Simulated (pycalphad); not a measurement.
Source of the numbers: pycalphad with the COST 507 light-alloy database (1999); pressure 1 atm. These are 1990s assessments: newer ones move some temperatures and phases.

**Sn-1.269Zn (wt.%): equilibrium cooling sequence**

```tsv
T (K)	phases above	phases below
498.7	LIQUID	BCT_A5 + LIQUID
471.7	BCT_A5 + LIQUID	BCT_A5 + HCP_ZN
```

Changes were sought between steps of 10 K, so a narrower field can be missed.

HCP_ZN is hcp (Zn); BCT_A5 is bct (Sn).
